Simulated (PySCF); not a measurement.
Gas-phase reaction: 3 SiH4 + C3H4 (cyclic) = CH3SiH3 + 2 CH3SiH2

Energies from PySCF, thermal terms from the rigid-rotor harmonic-oscillator model, ideal gas at 1 bar. † marks an energy on the PBE0/def2-TZVP geometry and frequencies; other levels use their own. CCSD(T) freezes the core. 6-31G* has spherical d functions here. Open shells (unrestricted): CH3SiH2 (multiplicity 2); the rest are closed-shell singlets. B3LYP is the form with VWN-RPA correlation. CH3SiH2: computed as isolated molecules; such fragments, hydroxides, amides, oligomers or adducts are transient or little studied in the gas. CCSD(T) isn't extrapolated to the basis-set limit; its ΔH°(298 K) is -95.7 kJ in def2-SVP and -117.2 kJ in def2-TZVPP. The harmonic model lacks anharmonicity and excited electronic states, which grow with temperature; levels with a mode under 35 cm⁻¹ are left out. Internal rotation in CH3SiH3, CH3SiH2 is treated as a harmonic vibration of one conformer, which makes the entropy rough.

```
level                ΔE electronic, kJ  ΔH°(298 K), kJ  ΔS°(298 K), J/K  ΔG°(800 K), kJ
-------------------  -----------------  --------------  ---------------  --------------
B3LYP/6-31G*                      -153            -117              -65             -68
CCSD(T)/def2-TZVPP†               -151            -117              -65             -68
M06-2X/def2-TZVP†                 -159            -125              -65             -76
PBE/def2-TZVP†                    -168            -134              -65             -85
PBE0/def2-TZVP                    -182            -148              -65             -99
ωB97M-V/def2-TZVP†                -144            -110              -65             -61
```
ΔH° is lowest at PBE0/def2-TZVP and highest at ωB97M-V/def2-TZVP†. No reference value is set beside these.
